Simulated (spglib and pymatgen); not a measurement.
**Co2AsHO5 in Pnnm**

Space group Pnnm (No. 58); a = 8.411 Å, b = 8.673 Å, c = 6.154 Å, α = 90.00°, β = 90.00°, γ = 90.00°

| atom | site | symmetry | x | y | z |
|---|---|---|---|---|---|
| Co | 4e | ..2 | 0.0000 | 0.0000 | 0.2450 |
| Co | 4g | ..m | 0.1362 | 0.3731 | 0.0000 |
| H | 4g | ..m | 0.2177 | 0.0945 | 0.0000 |
| As | 4g | ..m | 0.2496 | 0.7449 | 0.0000 |
| O | 4g | ..m | 0.0732 | 0.1441 | 0.5000 |
| O | 4g | ..m | 0.1071 | 0.1300 | 0.0000 |
| O | 4g | ..m | 0.1024 | 0.6063 | 0.0000 |
| O | 8h | 1 | 0.2706 | 0.3626 | 0.2749 |

Decompose the zone-centre vibrations into irreducible representations and say which are IR or Raman active.

Point group mmm, 36 atoms in the primitive cell, 108 modes. Γ = 16Ag + 16B1g + 11B2g + 11B3g + 10Au + 10B1u + 17B2u + 17B3u. Acoustic: B1u + B2u + B3u. IR active: 9B1u + 16B2u + 16B3u. Raman active: 16Ag + 16B1g + 11B2g + 11B3g. Silent: 10Au. (Labels as in phonopy's character tables, standard setting.)

Structure: Materials Project mp-1202958, relaxed with DFT. Analysis: spglib and pymatgen, 0.01 Å.
